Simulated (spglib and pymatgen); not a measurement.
```cif
data_As3Ru3Zr3
_chemical_formula_sum 'Zr3 As3 Ru3'
_space_group_name_H-M_alt 'P-62m'
_space_group_IT_number 189
_space_group_name_Hall 'P -6 -2'
_cell_length_a 6.60139
_cell_length_b 6.60139
_cell_length_c 3.91891
_cell_angle_alpha 90.000
_cell_angle_beta 90.000
_cell_angle_gamma 120.000
loop_
_atom_site_label
_atom_site_type_symbol
_atom_site_symmetry_multiplicity
_atom_site_Wyckoff_symbol
_atom_site_fract_x
_atom_site_fract_y
_atom_site_fract_z
_atom_site_occupancy
Zr1 Zr 3 g 0.41806 0.41806 0.50000 1
As1 As 1 b 0.00000 0.00000 0.50000 1
As2 As 2 c 0.33333 0.66667 0.00000 1
Ru1 Ru 3 f 0.00000 0.24373 0.00000 1
```

Question: Which lines does a powder of this crystal give with neutron radiation (λ = 1.5401 Å)?

Answer: Simulated powder pattern, neutron, λ = 1.5401 Å (kinematic, ideal powder, no thermal factors, coherent scattering alone; the 30 strongest lines at most, above 1 %, up to 2θ = 90°):

```tsv
2θ (°)	I/Imax (%)	hkl
26.98	1.7	(1 1 -2 0)
31.26	3.6	(2 0 -2 0)
35.52	78	(1 1 -2 1)
38.96	100	(2 0 -2 1)
41.75	51	(2 1 -3 0)
46.28	40	(0002)
47.67	30	(3 0 -3 0)
48.03	40	(2 1 -3 1)
55.63	7.8	(2 2 -4 0)
56.91	2.5	(2 0 -2 2)
58.11	11	(3 1 -4 0)
63.19	25	(3 1 -4 1)
64.08	51	(2 1 -3 2)
65.20	8.1	(4 0 -4 0)
68.62	34	(3 0 -3 2)
69.99	1.7	(4 0 -4 1)
71.91	3.7	(3 2 -5 0)
75.19	10	(2 2 -4 2)
76.23	19	(4 1 -5 0)
76.51	64	(3 2 -5 1)
77.33	15	(3 1 -4 2)
78.69	22	(1 1 -2 3)
80.75	22	(4 1 -5 1)
80.80	33	(2 0 -2 3)
83.65	12	(4 0 -4 2)
84.67	11	(5 0 -5 0)
87.08	18	(2 1 -3 3)
88.84	12	(3 3 -6 0)
89.10	13	(5 0 -5 1)
89.90	5.9	(3 2 -5 2)
```

The structure is the DFT-relaxed one (GGA, GGA+U or r2SCAN) of Materials Project entry mp-8221. (spglib and pymatgen; tolerance 0.01 Å.)
